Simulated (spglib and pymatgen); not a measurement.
This cell was written in a non-standard basis with a shifted origin.

```xyz
24
Lattice="-3.7495 6.4943 7.4651 7.4990 0.0000 0.0000 -3.7495 6.4943 0.0000" Properties=species:S:1:pos:R:3 pbc="T T T"
As    -3.3073     6.4560     2.6552
As    -2.0900     8.5643     6.3878
As     1.5617     6.4560     6.3878
As     0.3444     4.3477     2.6552
As    -5.8395    10.8420     6.3878
As     0.3444     8.5643     2.6552
Li    -4.6223     8.6208     2.9337
Li     1.6938     6.6115     1.4474
Li    -2.0215     4.1555     1.4474
Li    -3.4394     6.3005     0.1304
Li    -3.4394     6.6115     5.1800
Li    -4.6223     8.6208     6.6662
Li     2.8767     4.2913     2.3768
Li    -2.2908     4.3110     3.8630
Li     1.4587     2.1067     1.4474
Li    -3.4736    10.6499     5.1800
Li    -0.8728    10.7856     6.1093
Li    -0.8728     6.4560     4.5215
Li    -0.8728     6.4560     0.7889
Li     0.5451     4.3110     0.1304
Li     4.0254     2.2622     0.1304
Li    -2.0215     8.7565     3.8630
Li     0.5451     8.6010     5.1800
Li     1.6938     6.3005     3.8630
```

Q: Reduce this cell to its standard setting and name the space group.

A: Trigonal, point group -3m, Pearson symbol hP24; the primitive cell holds 24 atoms. Sites, in one of the equivalent choices of origin:

Space group P-3c1 (No. 165); a = b = 7.4990 Å, c = 7.4651 Å, α = β = 90.00°, γ = 120.00°

| atom | site | symmetry | x | y | z |
|---|---|---|---|---|---|
| Li | 2b | -3.. | 0.0000 | 0.0000 | 0.0000 |
| Li | 4d | 3.. | 0.3333 | 0.6667 | 0.2127 |
| Li | 12g | 1 | 0.3542 | 0.3303 | 0.0882 |
| As | 6f | .2. | 0.3246 | 0.3246 | 0.7500 |

Coordinates from mp-1191653 of the Materials Project (computed, not measured). By spglib and pymatgen, symprec 0.01 Å.
